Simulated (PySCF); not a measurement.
Gas-phase reaction: 2 AlCl + 4 HCl + N2 ⇌ 2 AlCl2NH2 + 2 Cl

Method: PySCF energies (xtb for GFN2) plus ideal-gas RRHO corrections (1 bar). † marks an energy on the PBE0/def2-TZVP geometry and frequencies; other levels use their own. MP2 freezes the core. 6-31G* has spherical d functions here. Open shells (unrestricted): Cl (multiplicity 2, electronic degeneracy 6); the rest are closed-shell singlets. GFN2 has no spin-polarisation term. Spin-orbit splitting is ignored; it lowers the true energy and changes the entropy of Cl. B3LYP is the form with VWN-RPA correlation. AlCl2NH2: computed as isolated molecules; such fragments, hydroxides, amides, oligomers or adducts are transient or little studied in the gas. MP2 isn't extrapolated to the basis-set limit; its ΔH°(298 K) is -274.2 kJ in def2-SVP and -275.2 kJ in def2-TZVPP. The harmonic model lacks anharmonicity and excited electronic states, which grow with temperature; levels with a mode under 35 cm⁻¹ are left out.

```csv
level,"ΔE electronic, kJ","ΔH°(298 K), kJ","ΔS°(298 K), J/K","ΔG°(2500 K), kJ"
B3LYP/6-31G*,-302,-254,-412,698
BLYP/def2-TZVP†,-234,-187,-412,764
GFN2-xTB,-710,-660,-400,254
HF/6-31G*,-417,-367,-419,607
MP2/def2-TZVPP†,-322,-275,-412,676
PBE0/def2-QZVP†,-331,-284,-412,668
PBE0/def2-TZVP,-328,-281,-412,670
ωB97X-V/def2-TZVP†,-339,-292,-412,659
```
ΔH° is lowest at GFN2-xTB and highest at BLYP/def2-TZVP†. No reference value is set beside these.
